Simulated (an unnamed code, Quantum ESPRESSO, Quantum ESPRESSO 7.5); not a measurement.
## 2H-TaOSe, 1 layer in an electric field

Aim: how 2H-TaOSe, 1 layer screens a field along its normal, and what the field does to its bands.

Method: plane-wave DFT, PBE, GBRV ultrasoft pseudopotentials (geometry and cross-check by the unnamed code with PAW datasets; geometry under PBE), in Quantum ESPRESSO 7.5.

### 1. The structure

The cell holds 3 atoms: 1 Se, 1 Ta and 1 O. Cell: a = 3.247 Å, b = 3.247 Å, c = 20.182 Å, α = 90.0°, β = 90.0°, γ = 120.0°. It derives from TaOSe. Vacuum lies along c.

This sheet is a model structure: its symmetry is held, and its stability is not tested here.

This run has no spin polarisation although its electron count is odd. A spin-polarised state was not tried and may lie lower.

### 2. Relaxation with the unnamed code

A relaxation in the unnamed code fixes the structure of this slab for the runs on it.

The input, input.yaml:

```yaml
crystal:
  lattice:
    - [3.24706, 0.0, 0.0]
    - [-1.62353, 2.8120364476, 0.0]
    - [0.0, 0.0, 20.182286152]
  atoms:
    - { symbol: Se, position: [0.3333333333, 0.6666666667, 0.4211614054] }
    - { symbol: Ta, position: [0.0, 0.0, 0.5208514304] }
    - { symbol: O, position: [0.3333333333, 0.6666666667, 0.5788385946] }
kpoints:
  mp_grid: { grid: [12, 12, 1] }
hamiltonian:
  xc: pbe
scf:
  occupations: { method: fermi_dirac, width: 0.05 }
  convergence: { dr2_threshold: 1.0e-08 }
efield:
  axis: 3
  dipole_correction: true
  ramp_position: 0.97
  ramp_width: 0.04
relax:
  f_tol: 0.01
  cell: { fix: [c, alpha, beta] }
output:
  write_potential: true
  write_density: true
  volumetric_format: npy
```

Command:

```
$ dft run input.yaml --threads 4 --pin off --max-ram 8192MiB --backend cpu --events-out ev --progress --plain --runs-dir out
```

Numbers of over 12 decimals in the logs are rounded to 6 here.

The log of the run:

```text
Warning: relax.cell: scf.convergence.dr2_threshold = 1e-8 eV is looser than the 3e-10 eV advised for a relaxation that steers and ends on the stress (1e-10 eV for each atom of the cell: 3). What an SCF threshold leaves in a stress goes as its square root, and in the free energy as the threshold itself, and one threshold admits the most on a small cell: [figures from the program's tests cut] Set scf.convergence.dr2_threshold to 3e-10 eV or tighter. The threshold is an SCF's pass mark: one that does not reach it within its budget of iterations ends unconverged, or closes short of it on a stop that the run arms, and scf.convergence.dr2_threshold's page says what that costs each kind of run
Engine: dft, aarch64-unknown-linux-gnu
Pseudopotentials: kind: paw
Pseudopotential: Se, paw, valence charge 16, recommended cutoff 420 eV (normal), Se.paw
Pseudopotential: Ta, paw, valence charge 13, recommended cutoff 420 eV (normal), Ta.paw
Pseudopotential: O, paw, valence charge 6, recommended cutoff 420 eV (normal), O.paw
Functional definition: PBE
  parameter kappa = 0.804
  parameter beta = 0.066725
  exchange = pbe_x(kappa = kappa, mu = beta*pi^2/3)
  correlation = pbe_c(beta = beta)
Crystal: 3 atoms, lattice volume = 184.281 Å³
Basis set: ecut = 420 eV, 3643 PW (Γ), exchange–correlation on 48×48×270 points (8 copies of the dense FFT grid, shifted against one another)
Bands: 22, of which v1, the nominal top of the filled ones, is band 18 counted from 1 (17 counted from 0)
Symmetry: 6 space group operations
Space group: P3m1 (ITA 156), of the structure as read, at distance tolerance 5.7e-5 Å
k-points: 19 of 144 (time reversal used)
Non-local potential: Se, projectors of the file, l = 0: 2, l = 1: 2, l = 2: 3, l = 3: 1
Non-local potential: Ta, projectors of the file, l = 0: 3, l = 1: 2, l = 2: 2, l = 3: 1
Non-local potential: O, projectors of the file, l = 0: 2, l = 1: 2, l = 2: 1
PAW form: soft (Blöchl's): semilocal exchange-correlation on the pseudo side does not see the compensation charge
PAW one-centre angular grid: Se, 590 points (default); XC on 64 Gauss nodes
PAW one-centre angular grid: Ta, 590 points (default); XC on 64 Gauss nodes
PAW one-centre angular grid: O, 110 points (default); XC on 64 Gauss nodes
Initial density: superposition of atomic densities (neutral atoms: chi_scale 0, normalization atom), corrected by the library's trained network
Initial wavefunctions: pseudopotential atomic-orbital guess
Functional: x = pbe(κ = 0.804, μ = 0.219515), c = pbe(β = 0.066725)
SCF iter   1: F=—  HF=-15970.155645 eV  |F-HF|=—  |Δ(HF+E_count)|=         —  Δρ=6.24e-3  dr2=5.06e-1  ethr=1.77e-3  p=-0.098 e·Å  D=-9.66e-2 V/Å  ΔV_dip=1.95 eV  dr2_dipole=1.21e-1  V_vac-E_F(+/−)=6.34/4.39 eV  ⟨swp⟩=8.4  Hψ=2231  notcnv=0
efield: sawtooth ramp at fractional position 0.9700 (set: `efield.ramp_position`, or a place that a band, a saddle search or an elastic batch's reference lends), width 0.0400; the density the first Hamiltonian is built on has a dipole p = -0.098 e·Å; the dipole correction subtracts the counter field D = -9.66e-2 V/Å, which shifts the + side's vacuum level by +1.95 eV against the − side's; the planar-averaged density in the ramp window peaks in size at 1.4e-5 e/Å³
preconditioner: auto → LDOS  [metal: Δε(μ)=0.022 eV  Ē_g=9.090 eV  σ=0.050 eV  W_gap=0.11  n_scr=12 (ndim 8)  ℏωp=11.3 eV  f_vac=0.687  D(μ)=5.62/eV (n_scr^D=44)  β→1.0]
SCF iter   2: F=—  HF=-15970.126338 eV  |F-HF|=—  |Δ(HF+E_count)|=   2.93e-2  Δρ=3.61e-3  dr2=8.96e-2  ethr=1.44e-3  p=-0.073 e·Å  D=-7.18e-2 V/Å  ΔV_dip=1.45 eV  dr2_dipole=1.24e-2  V_vac-E_F(+/−)=6.43/4.98 eV  ⟨swp⟩=2.0  Hψ=647  notcnv=0
SCF iter   3: F=—  HF=-15970.119802 eV  |F-HF|=—  |Δ(HF+E_count)|=   6.54e-3  Δρ=2.61e-3  dr2=7.48e-2  ethr=2.56e-4  p=-0.076 e·Å  D=-7.50e-2 V/Å  ΔV_dip=1.51 eV  dr2_dipole=1.77e-2  V_vac-E_F(+/−)=6.33/4.81 eV  ⟨swp⟩=2.0  Hψ=613  notcnv=0
SCF iter   4: F=—  HF=-15970.114005 eV  |F-HF|=—  |Δ(HF+E_count)|=   5.80e-3  Δρ=6.88e-4  dr2=1.38e-3  ethr=2.14e-4  p=-0.063 e·Å  D=-6.18e-2 V/Å  ΔV_dip=1.25 eV  dr2_dipole=5.41e-5  V_vac-E_F(+/−)=6.27/5.02 eV  ⟨swp⟩=2.1  Hψ=559  notcnv=0
SCF iter   5: F=—  HF=-15970.114409 eV  |F-HF|=—  |Δ(HF+E_count)|=   4.05e-4  Δρ=3.21e-4  dr2=2.30e-4  ethr=3.93e-6  p=-0.062 e·Å  D=-6.13e-2 V/Å  ΔV_dip=1.24 eV  dr2_dipole=2.55e-7  V_vac-E_F(+/−)=6.23/5.00 eV  ⟨swp⟩=2.3  Hψ=594  notcnv=0
SCF iter   6: F=—  HF=-15970.114499 eV  |F-HF|=—  |Δ(HF+E_count)|=   8.99e-5  Δρ=1.36e-4  dr2=7.15e-5  ethr=6.56e-7  p=-0.062 e·Å  D=-6.10e-2 V/Å  ΔV_dip=1.23 eV  dr2_dipole=7.14e-8  V_vac-E_F(+/−)=6.23/5.00 eV  ⟨swp⟩=2.3  Hψ=594  notcnv=0
SCF iter   7: F=—  HF=-15970.114506 eV  |F-HF|=—  |Δ(HF+E_count)|=   6.59e-6  Δρ=6.88e-5  dr2=1.67e-5  ethr=2.04e-7  p=-0.062 e·Å  D=-6.10e-2 V/Å  ΔV_dip=1.23 eV  dr2_dipole=1.07e-7  V_vac-E_F(+/−)=6.22/4.99 eV  ⟨swp⟩=2.1  Hψ=529  notcnv=0
SCF iter   8: F=—  HF=-15970.114511 eV  |F-HF|=—  |Δ(HF+E_count)|=   5.05e-6  Δρ=2.35e-5  dr2=1.21e-6  ethr=4.78e-8  p=-0.062 e·Å  D=-6.09e-2 V/Å  ΔV_dip=1.23 eV  dr2_dipole=1.31e-8  V_vac-E_F(+/−)=6.22/4.99 eV  ⟨swp⟩=2.1  Hψ=527  notcnv=0
SCF iter   9: F=—  HF=-15970.114479 eV  |F-HF|=—  |Δ(HF+E_count)|=   3.24e-5  Δρ=1.18e-5  dr2=2.81e-7  ethr=3.47e-9  p=-0.062 e·Å  D=-6.09e-2 V/Å  ΔV_dip=1.23 eV  dr2_dipole=1.22e-9  V_vac-E_F(+/−)=6.22/4.99 eV  ⟨swp⟩=2.3  Hψ=725  notcnv=0
SCF iter  10: F=—  HF=-15970.114479 eV  |F-HF|=—  |Δ(HF+E_count)|=   8.80e-7  Δρ=5.34e-6  dr2=3.63e-8  ethr=8.04e-10  p=-0.062 e·Å  D=-6.09e-2 V/Å  ΔV_dip=1.23 eV  dr2_dipole=2.25e-10  V_vac-E_F(+/−)=6.22/4.99 eV  ⟨swp⟩=2.0  Hψ=729  notcnv=0
SCF iter  11: F=-15970.114480 eV  HF=-15970.114480 eV  |F-HF|=9.92e-8  |Δ(HF+E_count)|=   3.47e-7  Δρ=1.74e-6  dr2=3.06e-9  ethr=2.86e-11  p=-0.062 e·Å  D=-6.09e-2 V/Å  ΔV_dip=1.23 eV  dr2_dipole=4.31e-12  V_vac-E_F(+/−)=6.22/4.99 eV  ⟨swp⟩=10.3  Hψ=2853  notcnv=0
SCF 1 converged in 11 iterations: F = -15970.114480 eV  dr2 = 3.06e-9
  greatest PAW one-centre occupation: 1.000 electrons in one spin orbital (limit 2), on the Se atom at site 0 (counted from 0), in its partial waves of l = 2
relax step   1: F+E_penalty+E_count = -15970.11447988 eV  Δ(F+E_penalty+E_count) = +0.000e0 eV  max|allowed force component| = 2.716e0 eV/Å  Δτ_max = 0.0000 Å  P = -4.483 GPa  Ω = 184.281 Å³  fix = [c, alpha, beta]  reactions: c -7.255 GPa  (11 SCF iters, accepted)
Crystal: 3 atoms, lattice volume = 182.355 Å³
[...]
SCF iter   9: F=—  HF=-15970.663714 eV  |F-HF|=—  |Δ(HF+E_count)|=   1.42e-7  Δρ=2.47e-6  dr2=1.52e-8  ethr=2.86e-11  p=-0.021 e·Å  D=-2.09e-2 V/Å  ΔV_dip=0.42 eV  dr2_dipole=1.86e-9  V_vac-E_F(+/−)=5.54/5.12 eV  ⟨swp⟩=10.5  Hψ=2912  notcnv=0
SCF iter  10: F=-15970.663714 eV  HF=-15970.663714 eV  |F-HF|=4.65e-8  |Δ(HF+E_count)|=   8.83e-8  Δρ=1.07e-6  dr2=4.20e-9  ethr=2.86e-11  p=-0.021 e·Å  D=-2.09e-2 V/Å  ΔV_dip=0.42 eV  dr2_dipole=5.65e-10  V_vac-E_F(+/−)=5.54/5.12 eV  ⟨swp⟩=9.2  Hψ=2651  notcnv=0
SCF 3 converged in 10 iterations: F = -15970.663714 eV  dr2 = 4.20e-9
relax step   3: F+E_penalty+E_count = -15970.66371377 eV  Δ(F+E_penalty+E_count) = -2.494e-2 eV  max|allowed force component| = 1.356e-1 eV/Å  Δτ_max = 0.0259 Å  P = -0.078 GPa  Ω = 180.318 Å³  energy of the carried Pulay correction = +1.837e-3 eV  fix = [c, alpha, beta]  reactions: c -0.232 GPa  (10 SCF iters, accepted)
[...]
relax step   4: F+E_penalty+E_count = -15970.66418572 eV  Δ(F+E_penalty+E_count) = -4.719e-4 eV  max|allowed force component| = 3.449e-2 eV/Å  Δτ_max = 0.0105 Å  P = +0.000 GPa  Ω = 180.893 Å³  energy of the carried Pulay correction = +1.568e-3 eV  fix = [c, alpha, beta]  reactions: c +0.064 GPa  (9 SCF iters, accepted)
[...]
relax step   5: F+E_penalty+E_count = -15970.66437617 eV  Δ(F+E_penalty+E_count) = -1.904e-4 eV  max|allowed force component| = 1.782e-3 eV/Å  Δτ_max = 0.0024 Å  P = +0.007 GPa  Ω = 180.665 Å³  energy of the carried Pulay correction = +1.675e-3 eV  fix = [c, alpha, beta]  reactions: c +0.008 GPa  (7 SCF iters, accepted)
Initial wavefunctions: pseudopotential atomic-orbital guess (no wavefunctions were taken with the density)
iter 1 solved again at ethr=3.30e-7 eV; its pass at ethr=3.10e-3 eV (dr2=1.16e-4 eV) is discarded
SCF iter   1: F=—  HF=-15970.662930 eV  |F-HF|=—  |Δ(HF+E_count)|=         —  Δρ=5.62e-5  dr2=8.73e-7  ethr=3.30e-7  p=-0.017 e·Å  D=-1.71e-2 V/Å  ΔV_dip=0.34 eV  dr2_dipole=4.02e-9  V_vac-E_F(+/−)=5.48/5.13 eV  ⟨swp⟩=4.0  Hψ=3597  notcnv=0
efield: sawtooth ramp at fractional position 0.9700 (set: `efield.ramp_position`, or a place that a band, a saddle search or an elastic batch's reference lends), width 0.0400; the density the first Hamiltonian is built on has a dipole p = -0.017 e·Å; the dipole correction subtracts the counter field D = -1.71e-2 V/Å, which shifts the + side's vacuum level by +0.34 eV against the − side's; the planar-averaged density in the ramp window peaks in size at 1.3e-6 e/Å³
preconditioner: auto → LDOS  [metal: Δε(μ)=0.053 eV  Ē_g=10.002 eV  σ=0.050 eV  W_gap=0.24  n_scr=12 (ndim 8)  ℏωp=11.4 eV  f_vac=0.702  D(μ)=4.96/eV (n_scr^D=14)  β→1.0]
SCF iter   2: F=—  HF=-15970.662885 eV  |F-HF|=—  |Δ(HF+E_count)|=   4.56e-5  Δρ=1.76e-5  dr2=3.34e-7  ethr=2.49e-9  p=-0.017 e·Å  D=-1.71e-2 V/Å  ΔV_dip=0.35 eV  dr2_dipole=3.76e-9  V_vac-E_F(+/−)=5.48/5.13 eV  ⟨swp⟩=3.5  Hψ=916  notcnv=0
SCF iter   3: F=—  HF=-15970.662885 eV  |F-HF|=—  |Δ(HF+E_count)|=   3.81e-8  Δρ=3.81e-6  dr2=3.43e-8  ethr=9.53e-10  p=-0.017 e·Å  D=-1.71e-2 V/Å  ΔV_dip=0.35 eV  dr2_dipole=3.46e-10  V_vac-E_F(+/−)=5.48/5.13 eV  ⟨swp⟩=2.0  Hψ=578  notcnv=0
SCF iter   4: F=—  HF=-15970.662885 eV  |F-HF|=—  |Δ(HF+E_count)|=   6.32e-8  Δρ=2.55e-6  dr2=1.91e-8  ethr=2.86e-11  p=-0.017 e·Å  D=-1.71e-2 V/Å  ΔV_dip=0.34 eV  dr2_dipole=2.00e-9  V_vac-E_F(+/−)=5.48/5.13 eV  ⟨swp⟩=12.8  Hψ=3225  notcnv=0
SCF iter   5: F=-15970.662885 eV  HF=-15970.662885 eV  |F-HF|=3.62e-9  |Δ(HF+E_count)|=   5.09e-9  Δρ=1.33e-6  dr2=6.11e-9  ethr=2.86e-11  p=-0.017 e·Å  D=-1.71e-2 V/Å  ΔV_dip=0.34 eV  dr2_dipole=2.37e-10  V_vac-E_F(+/−)=5.48/5.13 eV  ⟨swp⟩=7.3  Hψ=2781  notcnv=0
SCF 6 converged in 5 iterations: F = -15970.662885 eV  dr2 = 6.11e-9
relax step   6: F+E_penalty+E_count = -15970.66288489 eV  Δ(F+E_penalty+E_count) = +1.491e-3 eV  max|allowed force component| = 1.773e-3 eV/Å  Δτ_max = 0.0000 Å  P = -0.006 GPa  Ω = 180.665 Å³  fix = [c, alpha, beta]  reactions: c +0.003 GPa  stress off target by 1.12e-2 GPa on what of the cell is left free  SCF on the basis re-selected at this cell (its energy is not comparable with the rows above)  (5 SCF iters)
basis re-selected at this cell: Δ(F+E_penalty+E_count) = +1.491e-3 eV, ΔP = -0.013 GPa vs the last step (what re-selecting the basis moved, of the pressure what is left beyond the Pulay correction that the steps carried, after the strain that the cell walked since its last selection, with what the two solves' SCF thresholds leave and, on support functions, any second-order correction that the steps lacked; it is no m [...]
WARN: The output density's exchange-correlation potential varies sharply where the density is thin. Do not read a vacuum level from v_tot or v_xc, or from such a field of the output density. On a cell that repeats whose density bears no net charge and no dipole along the vacuum's axis use v_es (v_loc + v_h of the components); under efield.dipole_correction with no amplitude use v_es + v_field, which holds any externa [...]
SCF converged after 5 iterations
Free energy (F): -15970.662885 eV
Harris-Foulkes:  -15970.662885 eV  (|F-HF|=3.62e-9)
Internal energy: -15970.625941 eV  (E = F + TS)
E sigma→0 (E₀):  -15970.644413 eV
Entropy (-TS):   -0.036944 eV (-12.315 meV/atom)
Fermi energy:    -0.494931 eV
Dipole field:    D = -0.017114 V/Å  (p = -0.017087 e·Å, saw-weighted, corrected)
Work function:   Φ+ = 5.4757 eV   Φ− = 5.1303 eV
Levels:          The Fermi level and band energies are counted from a zero that moves with the ramp; work functions are not
--- Per-component energies (eV) ---
  E_band       = -950.094019
  E_kinetic    = 659.029778
  E_local      = -29232.803733  (includes V_loc(G=0)·N_el)
  E_nonlocal   = -533.868433
  E_hartree    = 14241.517520
  E_xc         = -396.544746
  E_vxc        = -396.455372  (∫ρ·V_xc dr)
  E_paw        = -10465.403171  (= ΣΔE_a)
  E_vpaw       = 70.991034  (= ΣTr[D̂ρ^β])
  E_aug_tail   = 0.002053  (compensation charges beyond the density's cutoff)
  E_efield     = 0.000146  (sawtooth field / dipole correction)
  E_vefield    = -0.027953  (∫n·V_field dr)
  E_ewald      = 9757.444644
  E_smearing   = -0.036944  (= −TS)
  E_closure    = 0.000000  (closes the sum)
  Σ components = -15970.662885   (vs F -15970.662885, Δ=0.00e0)
--- Forces (eV/Å), atoms counted from 1 ---
  atom   1  Se     0.00000000    -0.00000000    -0.00177683
  atom   2  Ta    -0.00000000    -0.00000000     0.00068057
  atom   3  O      0.00000000    -0.00000000     0.00108623
  max |Σ_I F_I| component: 1.00e-5 eV/Å
--- Stress (GPa, compression-positive) ---
       -0.011227      -0.000000       0.000000
        0.000000      -0.011227       0.000000
        0.000000       0.000000       0.003289
  P = ⅓ Tr σ = -0.0064 GPa (-0.064 kbar)
--- Band table (eV; the first three rows and the last of 19) ---
  k-point 0: bands = [... 14 lower, -3.4237, -1.1179, -1.1179, 0.7649, 2.7895, 3.0763, 3.0763, 3.1888]
  k-point 1: bands = [... 14 lower, -3.3284, -1.5184, -1.2199, 0.6918, 2.6637, 2.7739, 3.0119, 3.3758]
  k-point 2: bands = [... 14 lower, -3.1787, -2.4002, -1.4359, 0.2523, 2.3144, 2.8851, 2.9565, 3.8188]
  k-point 18: bands = [... 14 lower, -4.9600, -4.2560, -2.5494, -0.5054, 1.7912, 3.2221, 4.3919, 4.4315]
--- Relaxed structure (5 steps of the walk, 5 accepted, 1 SCFs on fresh bases) ---
  F+E_penalty+E_count = -15970.66288489 eV   max|allowed force component| = 1.773e-3 eV/Å   (the final SCF, on the basis selected at the relaxed cell)
  cell:  # Å, volume = 180.6649 Å³
    - [3.215040, 0.0, 0]
    - [-1.607520, 2.784306, 0]
    - [0, 0, 20.182286152]
  atoms:
    - { symbol: Se, position: [0.333333, 0.666667, 0.430332] }
    - { symbol: Ta, position: [-9.04774384600055e-19, -3.700743415524894e-17, 0.519970] }
    - { symbol: O, position: [0.333333, 0.666667, 0.570549] }
```

It took 10 s on 4 threads of Arm Neoverse V2, shared host; peak memory 0.5 GiB; 37 s of CPU time.

Step by step:

```
step  energy less that of the first step (eV)  largest force component (eV/Å)  pressure (GPa)  volume (Å³)
   1                                   0.0000                          2.7160           -4.48       184.28
   2                                  -0.5243                          1.0299           -0.32       182.35
   3                                  -0.5492                          0.1356           -0.08       180.32
   4                                  -0.5497                          0.0345            0.00       180.89
   5                                  -0.5499                          0.0018            0.01       180.66
  6*                                  -0.5484                          0.0018           -0.01       180.66
```

Relaxation steps marked * repeat the geometry before them on a plane-wave basis chosen anew for their cell, so energy and pressure can jump there.

Forces are held to the 6 operations that the run works with; a distortion that breaks them can't arise in this run.

```
cell as run  before  after  change
      a (Å)   3.247  3.215  -1.0 %
      b (Å)   3.247  3.215  -1.0 %
```

The atoms that moved most (Å, along periodic axes as changes of fractional coordinates times the final cell, across vacuum about the mean position):

```
atom     dx     dy      dz  length
 Se1  0.000  0.000   0.185   0.185
  O3  0.000  0.000  -0.167   0.167
 Ta2  0.000  0.000  -0.018   0.018
```

The relaxed structure:

```
Se Ta O
1.0
     3.21504    0.00000    0.00000
    -1.60752    2.78431    0.00000
     0.00000    0.00000   20.18229
Se Ta O
1 1 1
Direct
  0.33333 0.66667 0.43033
  0.00000 0.00000 0.51997
  0.33333 0.66667 0.57055
```

Numbers from this step:

| Property | Result |
| --- | --- |
| free energy | -15970.6629 eV |
| energy at zero smearing | -15970.6444 eV |
| smearing term TS | 0.03694 eV |
| Fermi energy | -0.4949 eV |
| symmetry operations | 6 |
| work function of the upper face | 5.476 eV |
| work function of the lower face | 5.130 eV |
| dipole along the normal | -0.01709 e·Å |

(Continued in part 2 of 6.)

[Logs are printed without paths, hosts, clocks, repeated set-up lines and the standing remarks that a program may print on its own settings, such as how far it seeks lower states.]

[Hosts, paths, dates, database ids (printed as entryN), source tags and the programs' standing remarks are cut or masked in the printed files.]

[Maps of the electrostatic potential energy from the unnamed code leave out the sawtooth potential of an applied field or a dipole correction, so their vacuum need not be flat; planar profiles and work functions include it.]
